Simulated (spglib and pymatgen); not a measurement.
**Pr2Ge5Rh3 in Ibam**

Space group Ibam (No. 72); a = 10.112 Å, b = 12.057 Å, c = 6.077 Å, α = 90.00°, β = 90.00°, γ = 90.00°

```json
[
 {"atom": "Pr", "site": "8j", "symmetry": "..m", "x": "0.2688", "y": "0.1324", "z": "0.0000"},
 {"atom": "Ge", "site": "4b", "symmetry": "222", "x": "0.0000", "y": "0.5000", "z": "0.2500"},
 {"atom": "Ge", "site": "8g", "symmetry": ".2.", "x": "0.0000", "y": "0.2244", "z": "0.2500"},
 {"atom": "Ge", "site": "8j", "symmetry": "..m", "x": "0.3424", "y": "0.3995", "z": "0.0000"},
 {"atom": "Rh", "site": "8j", "symmetry": "..m", "x": "0.1073", "y": "0.3600", "z": "0.0000"},
 {"atom": "Rh", "site": "4a", "symmetry": "222", "x": "0.0000", "y": "0.0000", "z": "0.2500"}
]
```

Task: Generate every atomic position in the conventional cell.

Result: 40 atoms, in fractional coordinates:

| atom | x | y | z |
|---|---|---|---|
| Pr | 0.2312 | 0.3676 | 0.5000 |
| Pr | 0.2312 | 0.6324 | 0.0000 |
| Pr | 0.2688 | 0.1324 | 0.0000 |
| Pr | 0.2688 | 0.8676 | 0.5000 |
| Pr | 0.7312 | 0.1324 | 0.5000 |
| Pr | 0.7312 | 0.8676 | 0.0000 |
| Pr | 0.7688 | 0.3676 | 0.0000 |
| Pr | 0.7688 | 0.6324 | 0.5000 |
| Ge | 0.0000 | 0.5000 | 0.2500 |
| Ge | 0.0000 | 0.5000 | 0.7500 |
| Ge | 0.5000 | 0.0000 | 0.2500 |
| Ge | 0.5000 | 0.0000 | 0.7500 |
| Ge | 0.0000 | 0.2244 | 0.2500 |
| Ge | 0.0000 | 0.2244 | 0.7500 |
| Ge | 0.0000 | 0.7756 | 0.2500 |
| Ge | 0.0000 | 0.7756 | 0.7500 |
| Ge | 0.5000 | 0.2756 | 0.2500 |
| Ge | 0.5000 | 0.2756 | 0.7500 |
| Ge | 0.5000 | 0.7244 | 0.2500 |
| Ge | 0.5000 | 0.7244 | 0.7500 |
| Ge | 0.1576 | 0.1005 | 0.5000 |
| Ge | 0.1576 | 0.8995 | 0.0000 |
| Ge | 0.3424 | 0.3995 | 0.0000 |
| Ge | 0.3424 | 0.6005 | 0.5000 |
| Ge | 0.6576 | 0.3995 | 0.5000 |
| Ge | 0.6576 | 0.6005 | 0.0000 |
| Ge | 0.8424 | 0.1005 | 0.0000 |
| Ge | 0.8424 | 0.8995 | 0.5000 |
| Rh | 0.1073 | 0.3600 | 0.0000 |
| Rh | 0.1073 | 0.6400 | 0.5000 |
| Rh | 0.3927 | 0.1400 | 0.5000 |
| Rh | 0.3927 | 0.8600 | 0.0000 |
| Rh | 0.6073 | 0.1400 | 0.0000 |
| Rh | 0.6073 | 0.8600 | 0.5000 |
| Rh | 0.8927 | 0.3600 | 0.5000 |
| Rh | 0.8927 | 0.6400 | 0.0000 |
| Rh | 0.0000 | 0.0000 | 0.2500 |
| Rh | 0.0000 | 0.0000 | 0.7500 |
| Rh | 0.5000 | 0.5000 | 0.2500 |
| Rh | 0.5000 | 0.5000 | 0.7500 |

Structure: Materials Project mp-975634, relaxed with DFT. Analysis: spglib and pymatgen, 0.01 Å.
